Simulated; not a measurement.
Subject: the reaction energy. Reaction: 3 NiH (Pm-3m) + 1/2 H2 (gas) → Ni3H4 (Pm-3m). The sign is products less reactants.

Ni3H4 (Pm-3m), 7 atoms in the cell; this is a structure built by hand that this text hasn't matched to a measured one; spin state with PBE: no moments, k-point mesh 10×10×10 on the run's own vectors.
```yaml
crystal:
  lattice:
    - [3.59292, 0.00000, 0.00000]
    - [0.00000, 3.59292, 0.00000]
    - [0.00000, 0.00000, 3.59292]
  atoms:
    - { symbol: Ni, position: [0.00000, 0.50000, 0.50000] }
    - { symbol: Ni, position: [0.50000, 0.00000, 0.50000] }
    - { symbol: Ni, position: [0.50000, 0.50000, 0.00000] }
    - { symbol: H, position: [0.50000, 0.00000, 0.00000] }
    - { symbol: H, position: [0.00000, 0.50000, 0.00000] }
    - { symbol: H, position: [0.00000, 0.00000, 0.50000] }
    - { symbol: H, position: [0.50000, 0.50000, 0.50000] }
```

NiH (Pm-3m), 6 atoms in the cell; this is a structure built by hand that this text hasn't matched to a measured one; spin state with PBE: parallel moments, net moment 0.5 μB a cell, k-point mesh 10×10×10 on the run's own vectors.
```yaml
crystal:
  lattice:
    - [3.52890, 0.00000, 0.00000]
    - [0.00000, 3.52890, 0.00000]
    - [0.00000, 0.00000, 3.52890]
  atoms:
    - { symbol: Ni, position: [0.00000, 0.50000, 0.50000] }
    - { symbol: Ni, position: [0.50000, 0.00000, 0.50000] }
    - { symbol: Ni, position: [0.50000, 0.50000, 0.00000] }
    - { symbol: H, position: [0.50000, 0.00000, 0.00000] }
    - { symbol: H, position: [0.00000, 0.50000, 0.00000] }
    - { symbol: H, position: [0.00000, 0.00000, 0.50000] }
```

An isolated H2 molecule (singlet) in a box of 11 × 11 × 13 Å.

Computed with an electronic-structure code (plane waves, PAW), the program's default PAW set, cutoff 420 eV. The structures are at rest with PBE. Neutral cells; Fermi-Dirac smearing of at most 0.05 eV in the solids, energies taken to zero width. A dispersion term (D3(BJ), or D4 for r2SCAN) was computed beside these levels and is taken off wherever the name lacks it. Nuclei at rest; no vibrational terms. No structure search was made; lower ones may exist. No search over spin orders was made beyond those shown. Where moments are parallel, another order may lie lower.

**Question.** What is the computed value (PBE)?

**Answer.** -0.36 eV, for 3 NiH (Pm-3m) + 1/2 H2 (gas) → Ni3H4 (Pm-3m).

The program is a quantum-chemistry and plane-wave code.
